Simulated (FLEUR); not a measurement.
# 1 ML Co on Ag(001), 1 substrate layers: which magnetic order is lowest

Does 1 ML Co on Ag(001), 1 substrate layers prefer parallel or opposed moments?

Program: FLEUR MaX-R8.1. Level of theory: LDA (VWN); all-electron FLAPW film, Dirac cores, scalar-relativistic bands. Results are calculated unless marked as measured.

### Step 1. The starting structure

The cell holds 2 atoms: 1 Ag and 1 Co. Cell: a = 2.889 Å, b = 2.889 Å, c = 15.757 Å, α = 90.0°, β = 90.0°, γ = 90.0°. Pseudomorphic film on a typed substrate lattice, hard-sphere layer spacings, unrelaxed. Vacuum lies along c.

### Step 2. Run 1 (ferro +)

The parallel start is the test of whether parallel moments hold.

inpgen writes inp.xml from crystal.txt; cutoffs, mixing, functional, smearing and local orbitals are then set in the file. The k list default-1 (kpts.xml, not shown) is a Γ-centred 10×10×1 mesh; where the ranks do not divide the number of points, some are split in two of half the weight.

Input file inp.xml:

```
<?xml version="1.0" encoding="UTF-8" standalone="no"?>
<fleurInput fleurInputVersion="0.39">
   <comment>
      CoAg
   </comment>
   <calculationSetup>
      <cutoffs Kmax="3.6" Gmax="10.8" GmaxXC="10.8" numbands="0"/>
      <scfLoop itmax="120" minDistance="0.00002" maxIterBroyd="15" imix="Anderson" alpha="0.03" precondParam="0.0" spinf="2.0" sdNocoIR="T"/>
      <coreElectrons ctail="T" frcor="F" kcrel="0" coretail_lmax="0"/>
      <xcFunctional name="vwn" relativisticCorrections="F"/>
      <magnetism jspins="2"/>
      <soc l_soc="F" theta="0.0" phi="0.0" spav="F"/>
      <expertModes spex="0" secvar="F"/>
      <geometryOptimization l_f="F" forcealpha="1.0" forcemix="BFGS" epsdisp="0.00001" epsforce="0.00001"/>
      <ldaU l_linMix="F" mixParam="0.05" spinf="1.0"/>
   </calculationSetup>
   <cell>
      <bzIntegration valenceElectrons="34.0" mode="hist" fermiSmearingEnergy="0.00110248">
         <kPointListSelection listName="default-1"/>
         <xi:include xmlns:xi="http://www.w3.org/2001/XInclude" href="kpts.xml"> </xi:include>
      </bzIntegration>
      <xi:include xmlns:xi="http://www.w3.org/2001/XInclude" href="sym.xml"> </xi:include>
      <filmLattice scale="1.0" dVac="8.96" dTilda="11.46">
         <bravaisMatrixFilm>
            <row-1>    5.4592014554650712     0.0000000000000000</row-1>
            <row-2>    0.0000000000000000     5.4592014554650712</row-2>
         </bravaisMatrixFilm>
         <vacuumEnergyParameters vacuum="1" spinUp="-.25" spinDown="-.25"/>
         <vacuumEnergyParameters vacuum="2" spinUp="-.25" spinDown="-.25"/>
      </filmLattice>
   </cell>
   <atomSpecies>
      <species name="Silver (Ag)" element="Ag" atomicNumber="47">
         <mtSphere radius="2.42" gridPoints="801" logIncrement="0.016"/>
         <atomicCutoffs lmax="10" lnonsphr="8"/>
         <electronConfig flipSpins="F">
            <coreConfig>(1s1/2) (2s1/2) (2p1/2) (2p3/2) (3s1/2) (3p1/2) (3p3/2) (4s1/2) (3d3/2) (3d5/2)</coreConfig>
            <valenceConfig>(4p1/2) (4p3/2) (5s1/2) (4d3/2) (4d5/2)</valenceConfig>
            <stateOccupation state="(5s1/2)" spinUp="0.500000" spinDown="0.500000"/>
         </electronConfig>
         <energyParameters s="5" p="5" d="4" f="4"/>
         <lo type="SCLO" l="1" n="4" eDeriv="0"/>
      </species>
      <species name="Cobalt (Co2.001" element="Co" atomicNumber="27">
         <mtSphere radius="2.42" gridPoints="801" logIncrement="0.015"/>
         <atomicCutoffs lmax="10" lnonsphr="8"/>
         <electronConfig flipSpins="F">
            <coreConfig>(1s1/2) (2s1/2) (2p1/2) (2p3/2)</coreConfig>
            <valenceConfig>(3s1/2) (3p1/2) (3p3/2) (4s1/2) (3d3/2) (3d5/2)</valenceConfig>
            <stateOccupation state="(3d3/2)" spinUp="1.5005" spinDown="1.2995"/>
            <stateOccupation state="(3d5/2)" spinUp="3.0" spinDown="1.2"/>
         </electronConfig>
         <energyParameters s="4" p="4" d="3" f="4"/>
         <lo type="SCLO" l="0" n="3" eDeriv="0"/>
         <lo type="SCLO" l="1" n="3" eDeriv="0"/>
      </species>
   </atomSpecies>
   <atomGroups>
      <atomGroup species="Silver (Ag)">
         <filmPos label="                   1">.0000000000 .0000000000 -1.6601585363</filmPos>
         <force calculate="T" relaxXYZ="TTT"/>
      </atomGroup>
      <atomGroup species="Cobalt (Co2.001">
         <filmPos label="                   2">1.000/2.000 1.000/2.000 1.6601585363</filmPos>
         <force calculate="T" relaxXYZ="TTT"/>
      </atomGroup>
   </atomGroups>
   <output dos="F" band="F" slice="F">
      <bandDOS minEnergy="-.5*Htr" maxEnergy="0.5*Htr" sigma="0.015" storeEVData="T"/>
      <plotting iplot="0" polar="F">
         <plot TwoD="T" vec1="  1.0  0.0  0.0" vec2="  0.0  1.0  0.0" vec3="  0.0  0.0  1.0" zero="  0.0  0.0 -0.5" file="plot"/>
      </plotting>
      <moessbauerParams electricFieldGradient="F" isomerShift="F" coreHyperfine="F" valenceHyperfine="F"/>
   </output>
</fleurInput>
```

Input file crystal.txt:

```
CoAg
&input film=T cartesian=F /
2.88888500000  0.00000000000  0.00000000000
0.00000000000  2.88888500000  0.00000000000
0.00000000000  0.00000000000  1.00000000000
1.8897261246
1.0 1.0 1.0

2
47 0.00000000000  0.00000000000  -1.66015853633
27 0.50000000000  0.50000000000  1.66015853633 : 2.001

&kpt div1=10 div2=10 div3=1 gamma=T /
```

Command:

```console
OMP_NUM_THREADS=1 inpgen -f crystal.txt > inpgen.log  # inp.xml is then edited as shown
OMP_NUM_THREADS=1 mpirun -n 4 fleur_MPI > fleur.log
```

What it wrote:

```text
Welcome to FLEUR        (www.flapw.de)
      MaX-Release 8.1          (www.max-centre.eu)

 ========== k-point set info ==========
 Selected k-point list: default-1
 k-point list type: mesh
 0 x 0 x 0
 Number of k points: 24

 ------------Calculation Setup---------------------------
 Number of MPI-tasks      :            4
 Number of PE/node        :            4
 Number of OMP-threads    :            1
 k-points in parallel     :            4
 pe's per k-point         :            1
 No of k-point loops      :            6
 Eigenvalue solver        :       lapack
 Number of basis functions:          294
 Approximate size of matrices (H+S) per k-point:         0.003 GB
 --------------------------------------------------------
 Iteration:     1   Distance:      45.70070246 me/bohr^3
 Iteration:     2   Distance:      17.70482724 me/bohr^3
 Iteration:     3   Distance:       9.51178857 me/bohr^3
 Iteration:     4   Distance:       8.28274436 me/bohr^3
 Iteration:     5   Distance:       8.61074211 me/bohr^3
 Iteration:     6   Distance:       5.48989755 me/bohr^3
 Iteration:     7   Distance:       5.72781619 me/bohr^3
 Iteration:     8   Distance:       2.94506222 me/bohr^3
 Iteration:     9   Distance:       3.69732160 me/bohr^3
 Iteration:    10   Distance:       1.82988463 me/bohr^3
[... 14 iterations left out ...]
 Iteration:    25   Distance:       0.00306631 me/bohr^3
 Iteration:    26   Distance:       0.00201506 me/bohr^3
 Iteration:    27   Distance:       0.00154071 me/bohr^3
 Iteration:    28   Distance:       0.00039784 me/bohr^3
 Iteration:    29   Distance:       0.00034435 me/bohr^3
 Iteration:    30   Distance:       0.00033600 me/bohr^3
 Iteration:    31   Distance:       0.00031431 me/bohr^3
 Iteration:    32   Distance:       0.00015583 me/bohr^3
 Iteration:    33   Distance:       0.00005715 me/bohr^3
 Iteration:    34   Distance:       0.00001492 me/bohr^3

 ********************************************************************
 Run finished successfully
 Stop message:
   all done
 ********************************************************************

--- out.xml (last complete iteration) ---
<iteration numberForCurrentRun="   34" overallNumber="   34">
         [... left out ...]
         <bandgap value="0.0156810066" units="eV"/>
         <sumValenceSingleParticleEnergies value="-40.1380320549" units="Htr"/>
         <FermiEnergy value="-0.1804706513" units="Htr"/>
         <valenceDensity>
            <mtCharges spin="1">
               <mtCharge atomType="1" total="7.7682716" s="0.1848803" p="3.0820869" d="4.4927287" f="0.0065929"/>
               <mtCharge atomType="2" total="8.9135080" s="1.2025625" p="3.1018641" d="4.6004534" f="0.0063095"/>
            </mtCharges>
            <mtCharges spin="2">
               <mtCharge atomType="1" total="7.7677388" s="0.1940982" p="3.0965325" d="4.4693263" f="0.0060798"/>
               <mtCharge atomType="2" total="6.9680154" s="1.1890915" p="3.1077406" d="2.6625202" f="0.0064022"/>
            </mtCharges>
            <spinDependentCharge spin="1" total="17.9521088" interstitial="1.1737915" mtSpheres="16.6817797" vacuum1="0.0450460" vacuum2="0.0514916"/>
            <spinDependentCharge spin="2" total="16.0478915" interstitial="1.2178837" mtSpheres="14.7357542" vacuum1="0.0471705" vacuum2="0.0470831"/>
            <totalCharge value="34.0000002527"/>
         </valenceDensity>
         [... left out ...]
         <allElectronCharges>
            <spinDependentCharge spin="1" total="37.9521088" interstitial="1.1743139" mtSpheres="36.6812552" vacuum1="0.0450460" vacuum2="0.0514936"/>
            <spinDependentCharge spin="2" total="36.0478915" interstitial="1.2184072" mtSpheres="34.7352286" vacuum1="0.0471705" vacuum2="0.0470852"/>
            <totalCharge value="74.0000002391"/>
         </allElectronCharges>
         <magneticMomentsInMTSpheres units="muBohr">
            <globalMagMoment atomType="1" vec="0.00000   0.00000   0.00053"/>
            <localMagMoment atomType="1" vec="0.00000   0.00000   0.00053"/>
            <globalMagMoment atomType="2" vec="0.00000   0.00000   1.94549"/>
            <localMagMoment atomType="2" vec="0.00000   0.00000   1.94549"/>
         </magneticMomentsInMTSpheres>
         <moessbauerParams unitsHFF="kG" unitsIS="e/bohr^3" unitsEFG="Htr/bohr^2">
         </moessbauerParams>
         <totalEnergy value="    -6703.5029481855" units="Htr">
            <sumOfEigenvalues value="    -4014.5926794556">
               <coreElectrons value="-3974.4546474008"/>
               <valenceElectrons value="-40.1380320549"/>
            </sumOfEigenvalues>
            <densityCoulombPotentialIntegral value="-10715.2098739931"/>
            <densityEffectivePotentialIntegral value="-10982.5999466476"/>
            <chargeDenXCDenIntegral value="-201.7598583828"/>
            <FockExchangeEnergyValence value="0.0000000000"/>
            <FockExchangeEnergyCore value="0.0000000000"/>
            <atomTypeDependentContributions atomType="1">
               <electronNucleiInteractionDifferentMTs value="6431.9816888870"/>
               <MadelungTerm value="-10.3081892794"/>
            </atomTypeDependentContributions>
            <atomTypeDependentContributions atomType="2">
               <electronNucleiInteractionDifferentMTs value="1665.5528844232"/>
               <MadelungTerm value="-4.3026574085"/>
            </atomTypeDependentContributions>
            <tkbTimesEntropy value="0.0003836397"/>
            <freeEnergy value="-6703.5033318252"/>
            <extrapolationTo0K value="-6703.5031400054"/>
         </totalEnergy>
         <densityConvergence units="me/bohr^3">
            <chargeDensity spin="1" distance="0.0000079129"/>
            <chargeDensity spin="2" distance="0.0000108226"/>
            <overallChargeDensity distance="0.0000149191"/>
            <spinDensity distance="0.0000117006"/>
         </densityConvergence>
      </iteration>
```

Elapsed: 27 s, on 4 MPI ranks of AMD EPYC 9R45, shared host; peak memory 0.32 GiB; 1.8 min of CPU time.

Numbers from this step:

```
free energy                                                       : -182411.6184 eV
program's band gap on this mesh (in a metal only a level spacing) : 0.01568 eV
magnetization                                                     : 1.904 μB
final state                                                       : ferromagnetic
largest moment                                                    : 1.945 μB
```

After 34 cycles the largest moment stands at 1.95 μB.

### Step 3. Run 2 (antiferro q=(0,1/2,0) +-)

Reversing part of the moments tests the sign of the couplings between them.

The cell is doubled to 4 atoms to hold this order. The mesh is halved along the doubled vector, so that both cells sample the same points. The k list default-1 (kpts.xml, not shown) is a Γ-centred 10×5×1 mesh.

Edit inp.xml of step 2 so:

```diff
@@ -17,3 +17,3 @@
    <cell>
-      <bzIntegration valenceElectrons="34.0" mode="hist" fermiSmearingEnergy="0.00110248">
+      <bzIntegration valenceElectrons="68.0" mode="hist" fermiSmearingEnergy="0.00110248">
          <kPointListSelection listName="default-1"/>
@@ -25,3 +25,3 @@
             <row-1>    5.4592014554650712     0.0000000000000000</row-1>
-            <row-2>    0.0000000000000000     5.4592014554650712</row-2>
+            <row-2>    0.0000000000000000    10.9184029109301424</row-2>
          </bravaisMatrixFilm>
@@ -56,2 +56,15 @@
       </species>
+      <species name="Cobalt (Co-2.001" element="Co" atomicNumber="27">
+         <mtSphere radius="2.42" gridPoints="801" logIncrement="0.015"/>
+         <atomicCutoffs lmax="10" lnonsphr="8"/>
+         <electronConfig flipSpins="F">
+            <coreConfig>(1s1/2) (2s1/2) (2p1/2) (2p3/2)</coreConfig>
+            <valenceConfig>(3s1/2) (3p1/2) (3p3/2) (4s1/2) (3d3/2) (3d5/2)</valenceConfig>
+            <stateOccupation state="(3d3/2)" spinUp="1.2995" spinDown="1.5005"/>
+            <stateOccupation state="(3d5/2)" spinUp="1.2" spinDown="3.0"/>
+         </electronConfig>
+         <energyParameters s="4" p="4" d="3" f="4"/>
+         <lo type="SCLO" l="0" n="3" eDeriv="0"/>
+         <lo type="SCLO" l="1" n="3" eDeriv="0"/>
+      </species>
    </atomSpecies>
@@ -60,2 +73,3 @@
          <filmPos label="                   1">.0000000000 .0000000000 -1.6601585363</filmPos>
+         <filmPos label="                   2">.0000000000 1.000/2.000 -1.6601585363</filmPos>
          <force calculate="T" relaxXYZ="TTT"/>
@@ -63,3 +77,7 @@
       <atomGroup species="Cobalt (Co2.001">
-         <filmPos label="                   2">1.000/2.000 1.000/2.000 1.6601585363</filmPos>
+         <filmPos label="                   3">1.000/2.000 1.000/4.000 1.6601585363</filmPos>
+         <force calculate="T" relaxXYZ="TTT"/>
+      </atomGroup>
+      <atomGroup species="Cobalt (Co-2.001">
+         <filmPos label="                   4">1.000/2.000 -1.000/4.000 1.6601585363</filmPos>
          <force calculate="T" relaxXYZ="TTT"/>
```

Input file crystal.txt:

```
CoAg
&input film=T cartesian=F /
2.88888500000  0.00000000000  0.00000000000
0.00000000000  5.77777000000  0.00000000000
0.00000000000  0.00000000000  1.00000000000
1.8897261246
1.0 1.0 1.0

4
47 0.00000000000  0.00000000000  -1.66015853633
47 0.00000000000  0.50000000000  -1.66015853633
27 0.50000000000  0.25000000000  1.66015853633 : 2.001
27 0.50000000000  0.75000000000  1.66015853633 : -2.001

&kpt div1=10 div2=5 div3=1 gamma=T /
```

What it wrote:

```text
[banner, memory and clock lines left out]
Welcome to FLEUR        (www.flapw.de)
      MaX-Release 8.1          (www.max-centre.eu)

 ========== k-point set info ==========
 Selected k-point list: default-1
 k-point list type: mesh
 0 x 0 x 0
 Number of k points: 20

 ------------Calculation Setup---------------------------
 Number of PE/node        :            4
 Number of OMP-threads    :            1
 k-points in parallel     :            4
 pe's per k-point         :            1
 No of k-point loops      :            5
 Eigenvalue solver        :       lapack
 Number of basis functions:          576
 Approximate size of matrices (H+S) per k-point:         0.010 GB
 Iteration:     1   Distance:      46.50578763 me/bohr^3
 Iteration:     2   Distance:      18.49551933 me/bohr^3
 Iteration:     3   Distance:      10.28672764 me/bohr^3
 Iteration:     4   Distance:       7.54830310 me/bohr^3
 Iteration:     5   Distance:       5.99249228 me/bohr^3
 Iteration:     6   Distance:       4.34078432 me/bohr^3
 Iteration:     7   Distance:       3.87192133 me/bohr^3
 Iteration:     8   Distance:       2.92197572 me/bohr^3
 Iteration:     9   Distance:       2.01451698 me/bohr^3
 Iteration:    10   Distance:       1.05403401 me/bohr^3
[... 22 iterations left out ...]
 Iteration:    33   Distance:       0.00192029 me/bohr^3
 Iteration:    34   Distance:       0.00118558 me/bohr^3
 Iteration:    35   Distance:       0.00049723 me/bohr^3
 Iteration:    36   Distance:       0.00050886 me/bohr^3
 Iteration:    37   Distance:       0.00040366 me/bohr^3
 Iteration:    38   Distance:       0.00029482 me/bohr^3
 Iteration:    39   Distance:       0.00015244 me/bohr^3
 Iteration:    40   Distance:       0.00014029 me/bohr^3
 Iteration:    41   Distance:       0.00004152 me/bohr^3
 Iteration:    42   Distance:       0.00000737 me/bohr^3

 ********************************************************************
 Run finished successfully
 Stop message:
   all done
 ********************************************************************

--- out.xml (last complete iteration) ---
<iteration numberForCurrentRun="   42" overallNumber="   42">
         [... left out ...]
         <bandgap value="0.0000000208" units="eV"/>
         <sumValenceSingleParticleEnergies value="-79.8186625006" units="Htr"/>
         <FermiEnergy value="-0.1780317767" units="Htr"/>
         <valenceDensity>
            <mtCharges spin="1">
               <mtCharge atomType="1" total="7.7688890" s="0.1900619" p="3.0886936" d="4.4818586" f="0.0064390"/>
               <mtCharge atomType="2" total="8.9006336" s="1.2033680" p="3.1123516" d="4.5762684" f="0.0063638"/>
               <mtCharge atomType="3" total="6.9886810" s="1.1883225" p="3.0965273" d="2.6952369" f="0.0063031"/>
            </mtCharges>
            <mtCharges spin="2">
               <mtCharge atomType="1" total="7.7688890" s="0.1900619" p="3.0886936" d="4.4818586" f="0.0064390"/>
               <mtCharge atomType="2" total="6.9886810" s="1.1883225" p="3.0965273" d="2.6952368" f="0.0063031"/>
               <mtCharge atomType="3" total="8.9006336" s="1.2033680" p="3.1123516" d="4.5762684" f="0.0063638"/>
            </mtCharges>
            <spinDependentCharge spin="1" total="34.0000002" interstitial="2.3861199" mtSpheres="31.4270925" vacuum1="0.0898643" vacuum2="0.0969235"/>
            <spinDependentCharge spin="2" total="34.0000003" interstitial="2.3861199" mtSpheres="31.4270925" vacuum1="0.0898643" vacuum2="0.0969235"/>
            <totalCharge value="68.0000005074"/>
         </valenceDensity>
         [... left out ...]
         <magneticMomentsInMTSpheres units="muBohr">
            <globalMagMoment atomType="1" vec="0.00000   0.00000   0.00000"/>
            <localMagMoment atomType="1" vec="0.00000   0.00000   0.00000"/>
            <globalMagMoment atomType="2" vec="0.00000   0.00000   1.91195"/>
            <localMagMoment atomType="2" vec="0.00000   0.00000   1.91195"/>
            <globalMagMoment atomType="3" vec="0.00000   0.00000  -1.91195"/>
            <localMagMoment atomType="3" vec="0.00000   0.00000  -1.91195"/>
         </magneticMomentsInMTSpheres>
         [... left out ...]
         <totalEnergy value="   -13406.9948492435" units="Htr">
            <sumOfEigenvalues value="    -8028.2195097335">
               <coreElectrons value="-7948.4008472329"/>
               <valenceElectrons value="-79.8186625006"/>
            </sumOfEigenvalues>
            <densityCoulombPotentialIntegral value="-21429.4844840942"/>
            <densityEffectivePotentialIntegral value="-21964.2730195004"/>
            <chargeDenXCDenIntegral value="-403.5262206574"/>
            <FockExchangeEnergyValence value="0.0000000000"/>
            <FockExchangeEnergyCore value="0.0000000000"/>
         [... left out ...]
            <tkbTimesEntropy value="0.0015124344"/>
            <freeEnergy value="-13406.9963616779"/>
            <extrapolationTo0K value="-13406.9956054607"/>
         </totalEnergy>
         <densityConvergence units="me/bohr^3">
            <chargeDensity spin="1" distance="0.0000050189"/>
            <chargeDensity spin="2" distance="0.0000047363"/>
            <overallChargeDensity distance="0.0000073713"/>
            <spinDensity distance="0.0000063960"/>
         </densityConvergence>
      </iteration>
```

The job ended after 1.7 min (4 MPI ranks; peak memory 0.65 GiB; 6.9 min of CPU time).

Spin moment in the muffin-tin sphere by atom:

```
atom  spin moment in the muffin-tin sphere (μB)
 Ag1                                       0.00
 Ag2                                       0.00
 Co3                                       1.91
 Co4                                      -1.91
```

Read from the output:

- free energy: -364822.9564 eV
- program's band gap on this mesh (in a metal only a level spacing): 2.08e-8 eV
- magnetization: 0 μB
- final state: antiferromagnetic

It lies 140 meV a seeded atom over the first start, and its largest moment is 1.91 μB against 1.95 μB.

(Continued in part 2 of 3.)

[Logs and program files are shortened in this print: banners, set-up blocks, solver, clock and traceback lines can be left out without a mark of their own.]

[Logs are printed without paths, hosts, clocks, repeated set-up lines and the standing remarks that a program may print on its own settings, such as how far it seeks lower states.]

[Hosts, paths, dates, database ids (printed as entryN), source tags and the programs' standing remarks are cut or masked in the printed files.]

[Where a cell is said to come from a database of computed structures, the database is the Materials Project.]
